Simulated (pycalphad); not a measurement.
An equivalent pycalphad script:

```python
from pycalphad import Database, equilibrium, calculate, variables as v
import numpy as np
db = Database('COST507.tdb')
comps = ['AL', 'TI', 'VA']
phases = ['AL11TI5', 'AL2TI', 'AL3M_D022', 'ALM_D019', 'ALTI', 'BCC_A2', 'FCC_A1', 'HCP_A3', 'LIQUID']
eq = equilibrium(db, comps, phases, {v.X('TI'): 0.1756, v.T: np.arange(1850, 499, -25), v.P: 101325, v.N: 1}, output=['HM', 'SM'])
```

CALPHAD calculation (pycalphad, COST 507 light-alloy database (1999)), 1 atm. These are 1990s assessments: newer ones move some temperatures and phases. Phase fractions are per mole of atoms. Kinetics are ignored, which matters at the lower temperatures.

Results at three of the temperatures:

```
T = 875.00 K, P = 101325 Pa, N = 1 mol of atoms
G = -54550 J/mol, H = -9068 J/mol, S = 51.98 J/(mol K)  (SER reference)
chemical potentials (J/mol): Al -34443, Ti -148951
phase             fraction      x(Al)      x(Ti)
AL3M_D022           0.6961     0.7500     0.2500
FCC_A1              0.3039     0.9948     0.0052
```

```
T = 725.00 K, P = 101325 Pa, N = 1 mol of atoms
G = -47185 J/mol, H = -13744 J/mol, S = 46.13 J/(mol K)  (SER reference)
chemical potentials (J/mol): Al -26170, Ti -145843
phase             fraction      x(Al)      x(Ti)
AL3M_D022           0.7002     0.7500     0.2500
FCC_A1              0.2998     0.9982     0.0018
```

```
T = 575.00 K, P = 101325 Pa, N = 1 mol of atoms
G = -40755 J/mol, H = -18088 J/mol, S = 39.42 J/(mol K)  (SER reference)
chemical potentials (J/mol): Al -18843, Ti -143628
phase             fraction      x(Al)      x(Ti)
AL3M_D022           0.7020     0.7500     0.2500
FCC_A1              0.2980     0.9996   0.000375
```

Changes of the phase set, refined by bisection:

```tsv
T (K)	phases above	phases below
1611.8	liquid	AL3M_D022 + liquid
938.0	AL3M_D022 + liquid	AL3M_D022 + fcc
```

Database names, with the compositions (at.%) that they take in these runs: AL3M_D022: Al 74 Ti 25. FCC_A1 is fcc.
